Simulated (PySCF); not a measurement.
Gas-phase reaction: WO₃ + 2 ClO ⇌ WO₂Cl₂ + O₃

Energies from PySCF (xtb for GFN2), thermal terms from the rigid-rotor harmonic-oscillator model, ideal gas at 1 bar. † marks an energy on the PBE0/def2-TZVP geometry and frequencies; other levels use their own. Open shells (unrestricted): ClO (multiplicity 2, electronic degeneracy 4); the rest are closed-shell singlets. GFN2 has no spin-polarisation term. Spin-orbit splitting is ignored; it lowers the true energy and changes the entropy of ClO. B3LYP is the form with VWN-RPA correlation. W: scalar-relativistic def2 core potential, no spin-orbit coupling. The harmonic model lacks anharmonicity and excited electronic states, which grow with temperature; levels with a mode under 35 cm⁻¹ are left out. Strong static correlation: O₃. Soft modes under 120 cm⁻¹ make the harmonic entropy rough for WO₂Cl₂.

ΔH° and ΔS° at 298 K: B3LYP/def2-TZVP† -326 kJ, -160 J/K; GFN2-xTB -511 kJ, -169 J/K; M06-2X/def2-TZVP† -344 kJ, -160 J/K.

Task: With the heat capacities included, give log10 K (1 bar) at 600, 1400, 1600, 2000, 2500 K from B3LYP/def2-TZVP†, GFN2-xTB, M06-2X/def2-TZVP†.

Result: 
```json
[
 {"T (K)": "600", "B3LYP/def2-TZVP†": "20.1", "GFN2-xTB": "35.6", "M06-2X/def2-TZVP†": "21.6"},
 {"T (K)": "1400", "B3LYP/def2-TZVP†": "3.9", "GFN2-xTB": "10.3", "M06-2X/def2-TZVP†": "4.6"},
 {"T (K)": "1600", "B3LYP/def2-TZVP†": "2.4", "GFN2-xTB": "7.9", "M06-2X/def2-TZVP†": "3.0"},
 {"T (K)": "2000", "B3LYP/def2-TZVP†": "0.4", "GFN2-xTB": "4.6", "M06-2X/def2-TZVP†": "0.8"},
 {"T (K)": "2500", "B3LYP/def2-TZVP†": "-1.3", "GFN2-xTB": "2.0", "M06-2X/def2-TZVP†": "-0.9"}
]
```
